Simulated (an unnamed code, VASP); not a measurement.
**PbI in two plane-wave programs**

Aim: how closely do two programs agree when they are given the same cell, functional and k mesh? The cell is invented: other elements were put on sites of a known structure type. It may not be a known or stable phase. The cell is taken from a series of VASP runs on this material, whose earlier steps may have relaxed, scaled or displaced it; both programs get it as it stands.

Program: the unnamed code. Level of theory: plane waves, with VASP 6.6.1 beside it; single point at PBE and single point at RPBE with D4. Results are calculated unless marked as measured.

### 1. Starting point

It takes space group P-6m2 (No. 187, hexagonal). Conventional cell: a = 4.026 Å, b = 4.026 Å, c = 5.134 Å, α = 90.00°, β = 90.00°, γ = 120.00°. Nearest to Pb lie 6 I at 3.46 Å. I has 6 Pb at 3.46 Å nearest. Farther neighbours and most contacts between anions are not listed.

### 2. The unnamed code: single point, PBE

The unnamed code runs on its default PAW (the set named soft_2) files.

With cell and atoms fixed, the geometry can't cause a difference; cores, projectors, grids and the points listed under the comparison can.

input.yaml reads:

```yaml
crystal:
  lattice:
    - [4.025732018, -2.0e-10, 0.0]
    - [-2.0128660043, 3.4863861918, 0.0]
    - [0.0, 0.0, 5.1335603253]
  atoms:
    - { symbol: Pb, position: [0.33333333, 0.66666667, 0.5] }
    - { symbol: I, position: [0.0, 0.0, 0.0] }
hamiltonian:
  xc: pbe
  pseudopotentials: { kind: paw }
kpoints:
  mp_grid: { grid: [6, 6, 4] }
scf:
  occupations: { method: fermi_dirac, width: 0.05 }
  n_extra_bands: 4
output:
  forces: true
  stress: true
  eigenvalues: true
```

The run is started by

```sh
dft run input.yaml --threads 2 --pin off --max-ram 4608MiB --backend cpu --events-out ev --progress --plain --runs-dir out
```

Numbers of over 12 decimals in the logs are rounded to 6 here.

The program printed:

```text
Warning: the atoms were moved onto the symmetric positions of the space group found under crystal.symmetry.tolerance 1.0e-5 (fractional; no operation is sought that the atoms, as they stand in a round, miss by more than twice it, and no atom is moved by as much as it), and the run uses the moved positions. Before a round's move an operation carried an atom to 2.01e-8 Å from where it should land, the largest such dist [...]
scf.n_extra_bands = 4 over 16 filled bands (N_el = 31.0): the run solves 20 bands
Engine: dft, x86_64-unknown-linux-gnu
Pseudopotentials: kind: paw
Pseudopotential: Pb, paw, valence charge 14, recommended cutoff 420 eV (normal), Pb.paw
Pseudopotential: I, paw, valence charge 17, recommended cutoff 420 eV (normal), I.paw
Functional definition: PBE
  parameter kappa = 0.804
  parameter beta = 0.066725
  exchange = pbe_x(kappa = kappa, mu = beta*pi^2/3)
  correlation = pbe_c(beta = beta)
Crystal: 2 atoms, lattice volume = 72.051 Å³
Basis set: ecut = 420 eV, 1409 PW (Γ), exchange–correlation on 54×54×72 points (8 copies of the dense FFT grid, shifted against one another)
Bands: 20, of which v1, the nominal top of the filled ones, is band 16 counted from 1 (15 counted from 0)
Symmetry: 12 space group operations
Space group: P-6m2 (ITA 187), of the structure as read, at distance tolerance 4.2e-5 Å
k-points: 21 of 144 (time reversal used)
Non-local potential: Pb, projectors of the file, l = 0: 2, l = 1: 2, l = 2: 2, l = 3: 2
Non-local potential: I, projectors of the file, l = 0: 2, l = 1: 2, l = 2: 2, l = 3: 2
PAW form: soft (Blöchl's): semilocal exchange-correlation on the pseudo side does not see the compensation charge
PAW one-centre angular grid: Pb, 590 points (default); XC on 64 Gauss nodes
PAW one-centre angular grid: I, 590 points (default); XC on 64 Gauss nodes
Initial density: superposition of atomic densities (neutral atoms: chi_scale 0, normalization atom), corrected by the library's trained network
Initial wavefunctions: pseudopotential atomic-orbital guess
Functional: x = pbe(κ = 0.804, μ = 0.219515), c = pbe(β = 0.066725)
SCF iter   1: F=—  HF=-19419.747652 eV  |F-HF|=—  |Δ(HF+E_count)|=         —  Δρ=2.65e-3  dr2=1.91e-2  ethr=1.77e-3  ⟨swp⟩=7.2  Hψ=2301  notcnv=0
preconditioner: auto → Resta (q_TF=auto, 2.371 Å⁻¹)  ε∞=2.8  [insulator: Δε(μ)=0.595 eV  Ē_g=15.083 eV  σ=0.050 eV  W_gap=0.64  n_scr=20 (ndim 8)  ℏωp=20.0 eV  f_vac=0.001  D(μ)=2.13/eV (n_scr^D=20)  ε∞_Penn≈2.8]
SCF iter   2: F=—  HF=-19419.741401 eV  |F-HF|=—  |Δ(HF+E_count)|=   6.25e-3  Δρ=9.90e-4  dr2=2.29e-3  ethr=6.17e-5  ⟨swp⟩=3.0  Hψ=957  notcnv=0  defer=3
SCF iter   3: F=—  HF=-19419.740839 eV  |F-HF|=—  |Δ(HF+E_count)|=   5.62e-4  Δρ=3.68e-4  dr2=1.59e-4  ethr=7.38e-6  ⟨swp⟩=2.4  Hψ=611  notcnv=0  defer=3
SCF iter   4: F=—  HF=-19419.740855 eV  |F-HF|=—  |Δ(HF+E_count)|=   1.53e-5  Δρ=1.38e-4  dr2=1.71e-5  ethr=5.13e-7  ⟨swp⟩=2.0  Hψ=491  notcnv=0  defer=3
SCF iter   5: F=—  HF=-19419.740855 eV  |F-HF|=—  |Δ(HF+E_count)|=   2.73e-7  Δρ=2.37e-5  dr2=4.10e-7  ethr=5.52e-8  ⟨swp⟩=2.0  Hψ=527  notcnv=0  defer=3
SCF iter   6: F=-19419.740855 eV  HF=-19419.740855 eV  |F-HF|=2.08e-8  |Δ(HF+E_count)|=   3.04e-7  Δρ=4.66e-6  dr2=1.31e-8  ethr=3.23e-10  ⟨swp⟩=8.1  Hψ=2106  notcnv=0
SCF 1 converged in 6 iterations: F = -19419.740855 eV  dr2 = 1.31e-8
  greatest PAW one-centre occupation: 0.999 electrons in one spin orbital (limit 2), on the I atom at site 1 (counted from 0), in its partial waves of l = 2
SCF converged after 6 iterations
Free energy (F): -19419.740855 eV
Harris-Foulkes:  -19419.740855 eV  (|F-HF|=2.08e-8)
Internal energy: -19419.725210 eV  (E = F + TS)
E sigma→0 (E₀):  -19419.733032 eV
Entropy (-TS):   -0.015646 eV (-7.823 meV/atom)
Fermi energy:    8.397429 eV
--- Per-component energies (eV) ---
  E_band       = -427.088085
  E_kinetic    = 475.122838
  E_local      = -2975.847573  (includes V_loc(G=0)·N_el)
  E_nonlocal   = 258.364778
  E_hartree    = 1411.417993
  E_xc         = -348.363972
  E_vxc        = -260.277405  (∫ρ·V_xc dr)
  E_paw        = -15219.514186  (= ΣΔE_a)
  E_vpaw       = -747.286862  (= ΣTr[D̂ρ^β])
  E_aug_tail   = 0.000016  (compensation charges beyond the density's cutoff)
  E_ewald      = -3020.905104
  E_smearing   = -0.015646  (= −TS)
  E_closure    = 0.000000  (closes the sum)
  Σ components = -19419.740855   (vs F -19419.740855, Δ=0.00e0)
--- Forces (eV/Å), atoms counted from 1 ---
  atom   1  Pb    -0.00000000     0.00000000     0.00000000
  atom   2  I      0.00000000    -0.00000000    -0.00000000
  max |Σ_I F_I| component: 1.97e-17 eV/Å
--- Stress (GPa, compression-positive) ---
        0.058120      -0.000000       0.000000
       -0.000000       0.058120      -0.000000
        0.000000      -0.000000       0.053478
  P = ⅓ Tr σ = 0.0566 GPa (0.566 kbar)
--- Band table (eV; the first three rows and the last of 21) ---
  k-point 0: bands = [... 12 lower, 3.9336, 6.9395, 6.9395, 11.9677, 11.9677, 12.5213, 12.7421, 15.0480]
  k-point 1: bands = [... 12 lower, 5.2159, 7.0053, 7.0053, 10.8846, 11.9399, 11.9399, 13.4395, 15.5621]
  k-point 2: bands = [... 12 lower, 6.8722, 7.0742, 7.0742, 9.1581, 11.8945, 11.8945, 14.4834, 15.8874]
  k-point 20: bands = [... 12 lower, 4.1031, 4.1769, 4.8967, 7.2473, 11.1337, 12.1342, 15.9819, 16.9643]
```

Wall time 2.2 s (2 threads of Intel Xeon Platinum 8488C (Sapphire Rapids), shared host); peak memory 0.4 GiB; 3.5 s of CPU time.

The run ends at a pressure of 0.06 GPa.

### 3. VASP: single point, PBE

The same cell, functional, mesh and smearing now go to VASP, with its own data sets and cutoff.

Lines of VASP's logs that name or quote its potential files are left out.

INCAR reads:

```
SYSTEM = PbI
PREC = Accurate
ENCUT = 400
EDIFF = 1E-06
NELM = 100
ISMEAR = -1
SIGMA = 0.05
LREAL = .FALSE.
ALGO = Normal
GGA = PE
LORBIT = 11
LWAVE = .FALSE.
LCHARG = .TRUE.
ISIF = 2
LELF = .TRUE.
LVHAR = .TRUE.
```

POSCAR reads:

```
PbI
1.0
    4.0257320180     -0.0000000002      0.0000000000
   -2.0128660043      3.4863861918      0.0000000000
    0.0000000000      0.0000000000      5.1335603253
Pb I
1 1
Direct
    0.3333333300      0.6666666700      0.5000000000
    0.0000000000      0.0000000000      0.0000000000
```

KPOINTS reads:

```
Automatic mesh
0
Gamma
6 6 4
0 0 0
```

The projector-augmented-wave data sets are Pb_d and I (PBE family, release 64).

The run is started by

```sh
mpirun -np 1 vasp_std
```

The program printed:

```text
[banner, memory and clock lines left out]
running    1 mpi-ranks, on    1 nodes
 distrk:  each k-point on    1 cores,    1 groups
 distr:  one band on    1 cores,    1 groups

 POSCAR found type information on POSCAR PbI
 POSCAR found :  2 types and       2 ions
 LDA part: xc-table for (Slater+PW92), standard interpolation
 POSCAR, INCAR and KPOINTS ok, starting setup
 FFT: planning ... GRIDC
 FFT: planning ... GRID_SOFT
 FFT: planning ... GRID
 WAVECAR not read
 entering main loop
       N       E                     dE             d eps       ncg     rms          rms(c)
DAV:   1     0.153267155478E+03    0.15327E+03   -0.81553E+03   588   0.115E+03
DAV:   2     0.665426546440E+01   -0.14661E+03   -0.14422E+03   618   0.323E+02
DAV:   3    -0.529899705909E+01   -0.11953E+02   -0.11799E+02   756   0.973E+01
DAV:   4    -0.557833826181E+01   -0.27934E+00   -0.27923E+00   694   0.196E+01
DAV:   5    -0.558760100892E+01   -0.92627E-02   -0.92627E-02   770   0.307E+00    0.410E+00
DAV:   6    -0.550712668700E+01    0.80474E-01   -0.17608E-01   806   0.351E+00    0.249E+00
DAV:   7    -0.550130933596E+01    0.58174E-02   -0.94695E-02   780   0.208E+00    0.566E-01
DAV:   8    -0.550069600900E+01    0.61333E-03   -0.17009E-02   726   0.128E+00    0.138E-01
DAV:   9    -0.550076298809E+01   -0.66979E-04   -0.27411E-03   738   0.488E-01    0.432E-02
DAV:  10    -0.550065831266E+01    0.10468E-03   -0.43578E-04   714   0.220E-01    0.144E-02
DAV:  11    -0.550065986132E+01   -0.15487E-05   -0.73960E-05   714   0.719E-02    0.229E-02
DAV:  12    -0.550065922641E+01    0.63490E-06   -0.35832E-06   666   0.150E-02
   1 F= -.55006592E+01 E0= -.54928460E+01  d E =-.156265E-01
```

From OUTCAR (step 3):

```text
ion  position               nearest neighbor table
   1  0.333  0.667  0.500-   2 3.46   2 3.46   2 3.46   2 3.46   2 3.46   2 3.46
   2  0.000  0.000  0.000-   1 3.46   1 3.46   1 3.46   1 3.46   1 3.46   1 3.46

  LATTYP: Found a hexagonal cell.
 ALAT       =     4.0257320180
 C/A-ratio  =     1.2751867989

 Subroutine GETGRP returns: Found 12 space group operations
 (whereof 12 operations were pure point group operations)

The static configuration has the point symmetry D_3h.

 Found     21 irreducible k-points:

   k-points           NKPTS =     21   k-points in BZ     NKDIM =     21   number of bands    NBANDS=     14

   dimension x,y,z NGX =    28 NGY =   28 NGZ =   36
   dimension x,y,z NGXF=    56 NGYF=   56 NGZF=   72

   ENCUT  =  400.0 eV  29.40 Ry    5.42 a.u.   6.56  6.56  8.37*2*pi/ulx,y,z

   NELECT =      21.0000    total number of electrons

 k-points in reciprocal lattice and weights: Automatic mesh
   0.00000000  0.00000000  0.00000000       0.007
   0.16666667  0.00000000  0.00000000       0.042
   0.33333333  0.00000000  0.00000000       0.042
   0.50000000  0.00000000  0.00000000       0.021
   0.16666667  0.16666667  0.00000000       0.042
   0.33333333  0.16666667  0.00000000       0.083
   0.33333333  0.33333333  0.00000000       0.014
   0.00000000  0.00000000  0.25000000       0.014
   0.16666667  0.00000000  0.25000000       0.083
[...]
0.33333333  0.16666667  0.50000000       0.083
   0.33333333  0.33333333  0.50000000       0.014

 average (electrostatic) potential at core
       1 -92.3925       2 -90.9020

 E-fermi :   5.4651

 k-point     1 :       0.0000    0.0000    0.0000
  band No.  band energies     occupation
    ...
      6      -8.1558      2.00000
      7      -2.8608      2.00000
      8       1.0015      2.00000
      9       4.0076      2.00000
     10       4.0076      2.00000
     11       9.0307      0.00000
     12       9.0307      0.00000
     13       9.5868      0.00000
     14       9.7946      0.00000

 k-point     2 :       0.1667    0.0000    0.0000
  band No.  band energies     occupation
    ...
      6      -7.9880      2.00000
      7      -2.7978      2.00000
      8       1.2748      2.00000
      9       3.1996      2.00000
     10       3.7255      2.00000
     11       7.3213      0.00000
     12       8.7295      0.00000
     13       9.0374      0.00000
     14      10.6291      0.00000

 k-point     3 :       0.3333    0.0000    0.0000
  band No.  band energies     occupation
    ...
      7      -2.7441      2.00000
      8       1.9648      2.00000
      9       2.1530      2.00000
     10       3.2531      2.00000
     11       5.3485      1.82295
     12       7.1743      0.00000
     13       8.7993      0.00000
     14       9.9421      0.00000

  Total        0.0001093      0.0001093     -0.0046926      0.0000000      0.0000000      0.0000000
  in kB        0.0024295      0.0024295     -0.1043485      0.0000000      0.0000000      0.0000000
  external PRESSURE =      -0.0331631 kB  Pullay stress =       0.0000000 kB

  energy-cutoff  :      400.00
  volume of cell :       72.05
      direct lattice vectors                 reciprocal lattice vectors
     4.025732018 -0.000000000  0.000000000     0.248402029  0.143414978  0.000000000
    -2.012866004  3.486386192  0.000000000     0.000000000  0.286829957  0.000000000
     0.000000000  0.000000000  5.133560325     0.000000000  0.000000000  0.194796581

 POSITION                                       TOTAL-FORCE (eV/Angst)
 -----------------------------------------------------------------------------------
     -0.00000      2.32426      2.56678        -0.000000     -0.000000      0.000000
      0.00000      0.00000      0.00000         0.000000      0.000000      0.000000
 -----------------------------------------------------------------------------------
    total drift:                                0.000017     -0.000010      0.000000

  FREE ENERGIE OF THE ION-ELECTRON SYSTEM (eV)
  ---------------------------------------------------
  free  energy   TOTEN  =        -5.5006592264 eV

  energy  without entropy=       -5.4850327495  energy(sigma->0) =       -5.49284599

 total charge
# of ion       s       p       d       tot
------------------------------------------
    1        1.449   0.546   9.818  11.812
    2        1.527   2.733   0.020   4.280
--------------------------------------------------
tot          2.976   3.279   9.838  16.092

[... 3 further parts left out ...]
```

This run has no spin polarisation. Its electron count is odd, so without a moment it is a metal by construction. The k-mesh is coarse for a metal.

### 4. Differences

Known differences besides the potentials themselves: the data sets hold 31 valence electrons in the unnamed code (default PAW (the set named soft_2) files) and 21 in VASP; the cutoff is 420 eV in the unnamed code and 400 eV in VASP; VASP leaves aspherical gradient terms in its spheres out (LASPH is not set), the unnamed code keeps them. Total energies have different zeros and are not compared.

Both answers:

```
      quantity  unnamed  VASP  difference
pressure (GPa)    0.06  0.00       +0.06
```

The unnamed code's pressure holds a Pulay correction of 0.02 GPa; VASP's holds none.

### 5. VASP: single point, RPBE with D4

A single point gives forces, pressure and levels at one fixed geometry, so differences don't come from the geometry; what else differs is listed under the comparison. The cell compared in this pair holds 74.93 Å³, against 72.05 Å³ for the pair before.

INCAR: that of step 3 with these lines changed.

```diff
@@ -5,7 +5,8 @@
 NELM = 100
-ISMEAR = -1
-SIGMA = 0.05
+ISMEAR = 0
+SIGMA = 0.01
 LREAL = .FALSE.
 ALGO = Normal
-GGA = PE
+GGA = RP
+IVDW = 13
 LORBIT = 11
```

POSCAR reads:

```
PbI
1.0
    4.0787082513     -0.0000000002      0.0000000000
   -2.0393541209      3.5322649556      0.0000000000
    0.0000000000      0.0000000000      5.2011149187
Pb I
1 1
Direct
    0.3333333300      0.6666666700      0.5000000000
    0.0000000000      0.0000000000      0.0000000000
```

KPOINTS is that of step 3.

The run is started by

```sh
mpirun -np 1 vasp_std
```

The program printed:

```text
[banner, memory and clock lines left out]
running    1 mpi-ranks, on    1 nodes
[...]
|                                                                             |
|               ----> ADVICE to this user running VASP <----                  |
|                                                                             |
|     You enforced a specific xc type in the INCAR file but a different       |
|     [... a line on the potential file left out ...]
|     I HOPE YOU KNOW WHAT YOU ARE DOING!                                     |
|                                                                             |

 LDA part: xc-table for (Slater+PW92), standard interpolation
 POSCAR, INCAR and KPOINTS ok, starting setup
[...]
entering main loop
       N       E                     dE             d eps       ncg     rms          rms(c)
DAV:   1     0.150437482131E+03    0.15044E+03   -0.81548E+03   588   0.115E+03
DAV:   2     0.757624614553E+01   -0.14286E+03   -0.14057E+03   630   0.318E+02
DAV:   3    -0.463906169657E+01   -0.12215E+02   -0.12084E+02   732   0.988E+01
DAV:   4    -0.491670638054E+01   -0.27764E+00   -0.27732E+00   704   0.197E+01
[...]
DAV:  10    -0.482421662818E+01    0.33601E-05   -0.62872E-05   732   0.577E-02    0.273E-02
DAV:  11    -0.482423141681E+01   -0.14789E-04   -0.38355E-05   624   0.612E-02    0.151E-02
DAV:  12    -0.482423128044E+01    0.13638E-06   -0.15493E-06   580   0.103E-02
   1 F= -.62859903E+01 E0= -.62855227E+01  d E =-.935183E-03
```

Parts of OUTCAR (step 5):

```text
  Edisp (eV):   -1.46176

  Total      -1.17639    -1.17639    -1.02094    -0.00000     0.00000    -0.00000
  in kB     -25.15293   -25.15293   -21.82918    -0.00000     0.00000    -0.00000
  external pressure =      -24.05 kB  Pullay stress =        0.00 kB

 POSITION                                       TOTAL-FORCE (eV/Angst)
 -----------------------------------------------------------------------------------
     -0.00000      2.35484      2.60056         0.000000      0.000000      0.000000
      0.00000      0.00000      0.00000        -0.000000     -0.000000      0.000000
 -----------------------------------------------------------------------------------
    total drift:                                0.000016     -0.000009      0.000000

  FREE ENERGIE OF THE ION-ELECTRON SYSTEM (eV)
  ---------------------------------------------------
  free  energy   TOTEN  =        -6.2859903134 eV

  energy  without entropy=       -6.2850551308  energy(sigma->0) =       -6.28552272

[... 1 part as in an earlier step ...]

[... 2 further parts left out ...]
[key lines of the parts left out:]
E-fermi :   5.1853
```

The PAW data sets were made with PBE, which is usual practice but a small mismatch for other functionals.

### 6. The unnamed code: single point, RPBE with D4

The same cell, functional, mesh and smearing now go to the unnamed code, which takes its cutoff from its data sets.

The cell is taken from a series of VASP runs on this material, whose earlier steps may have relaxed, scaled or displaced it; both programs get it as it stands.

input.yaml reads:

```yaml
crystal:
  lattice:
    - [4.0787082513, -2.0e-10, 0.0]
    - [-2.0393541209, 3.5322649556, 0.0]
    - [0.0, 0.0, 5.2011149187]
  atoms:
    - { symbol: Pb, position: [0.33333333, 0.66666667, 0.5] }
    - { symbol: I, position: [0.0, 0.0, 0.0] }
hamiltonian:
  xc: rpbe
  pseudopotentials: { kind: paw }
  dispersion: d4
kpoints:
  mp_grid: { grid: [6, 6, 4] }
scf:
  occupations: { method: gaussian, width: 0.01 }
  n_extra_bands: 4
output:
  forces: true
  stress: true
  eigenvalues: true
```

The run is started by

```sh
dft run input.yaml --threads 2 --pin off --max-ram 4608MiB --backend cpu --events-out ev --progress --plain --runs-dir out
```

The program printed:

```text
[...]
Crystal: 2 atoms, lattice volume = 74.933 Å³
Basis set: ecut = 420 eV, 1433 PW (Γ), exchange–correlation on 60×60×72 points (8 copies of the dense FFT grid, shifted against one another)
Bands: 20, of which v1, the nominal top of the filled ones, is band 16 counted from 1 (15 counted from 0)
Symmetry: 12 space group operations
[...]
--- Band table (eV; the first three rows and the last of 21) ---
  k-point 0: bands = [... 12 lower, 3.7265, 6.5332, 6.5332, 11.4851, 11.4851, 11.9561, 12.4460, 14.5223]
  k-point 1: bands = [... 12 lower, 4.8848, 6.5936, 6.5936, 10.3920, 11.4494, 11.4494, 13.1082, 15.0715]
  k-point 2: bands = [... 12 lower, 6.3884, 6.6568, 6.6568, 8.7676, 11.3976, 11.3976, 14.1656, 15.3667]
  k-point 20: bands = [... 12 lower, 3.9113, 3.9436, 4.6566, 6.9840, 10.6023, 11.5885, 15.5595, 16.4274]
[key lines of the parts left out:]
SCF converged after 6 iterations
Free energy (F): -19445.537837 eV
Fermi energy:    8.004890 eV
P = ⅓ Tr σ = -2.3426 GPa (-23.426 kbar)
```

It took 2.4 s on 2 threads; peak memory 0.41 GiB.

The run ends at a pressure of -2.34 GPa.

### 7. Differences

What differs besides the data sets and the points named for the pairs above, as far as they apply: the unnamed code makes its cores anew for this functional, VASP keeps those of its PBE data sets. Total energies have different zeros and are not compared.

Both answers:

```
      quantity  unnamed  VASP  difference
pressure (GPa)   -2.34  -2.40       +0.06
```

The unnamed code's pressure holds a Pulay correction of 0.02 GPa; VASP's holds none.

### 8. What came out

```json
{"difference in pressure (single point, PBE)": "0.060 GPa", "difference in pressure (single point, RPBE with D4)": "0.062 GPa"}
```

The difference in pressure is 0.062 GPa (single point, RPBE with D4), within the 1 GPa picked in this series as the mark of a large difference. How closely two codes agree says nothing of how well the functional describes the real material.

[Lines on the potential files, build, host, timing and source positions are cut from VASP's logs without a mark.]

[Logs are printed without paths, hosts, clocks, repeated set-up lines and the standing remarks that a program may print on its own settings, such as how far it seeks lower states.]

[Hosts, paths, dates, database ids (printed as entryN), source tags and the programs' standing remarks are cut or masked in the printed files.]
